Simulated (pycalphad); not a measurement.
An equivalent pycalphad script:

```python
from pycalphad import Database, equilibrium, calculate, variables as v
import numpy as np
db = Database('COST507.tdb')
comps = ['CR', 'ZN', 'VA']
phases = ['BCC_A2', 'CRZN13', 'CRZN17', 'HCP_ZN', 'LIQUID']
eq = equilibrium(db, comps, phases, {v.X('ZN'): 0.415, v.T: np.arange(1450, 349, -20), v.P: 101325, v.N: 1}, output=['HM', 'SM'])
```

CALPHAD calculation (pycalphad, COST 507 light-alloy database (1999)), 1 atm. No gas phase is included, though pure Zn would boil below 1450 K. The database dates from 1999; later assessments differ in places, in temperatures and in the compounds included. Amounts are mole fractions of atoms. Kinetics are ignored, which matters at the lower temperatures.

Results at three of the temperatures:

```
T = 1430.00 K, P = 101325 Pa, N = 1 mol of atoms
G = -78726 J/mol, H = 40619 J/mol, S = 83.46 J/(mol K)  (SER reference)
chemical potentials (J/mol): Cr -63572, Zn -100088
phase             fraction      x(Cr)      x(Zn)
BCC_A2              0.5046     1.0000   3.18e-05
LIQUID              0.4954     0.1623     0.8377
```

```
T = 1110.00 K, P = 101325 Pa, N = 1 mol of atoms
G = -53742 J/mol, H = 27116 J/mol, S = 72.84 J/(mol K)  (SER reference)
chemical potentials (J/mol): Cr -43052, Zn -68811
phase             fraction      x(Cr)      x(Zn)
BCC_A2              0.5683     1.0000    3.9e-05
LIQUID              0.4317     0.0387     0.9613
```

```
T = 430.00 K, P = 101325 Pa, N = 1 mol of atoms
G = -14301 J/mol, H = 3006 J/mol, S = 40.25 J/(mol K)  (SER reference)
chemical potentials (J/mol): Cr -10745, Zn -19314
phase             fraction      x(Cr)      x(Zn)
BCC_A2              0.5531     1.0000   3.24e-05
CRZN13              0.4469     0.0714     0.9286
```

Changes of the phase set, refined by bisection:

| T (K) | phases above | phases below |
|---|---|---|
| 762 ± 2 | bcc + liquid | bcc + CRZN13 |

Database names, with the compositions (at.%) that they take in these runs: CRZN13: Zn 93 Cr 7. BCC_A2 is bcc.
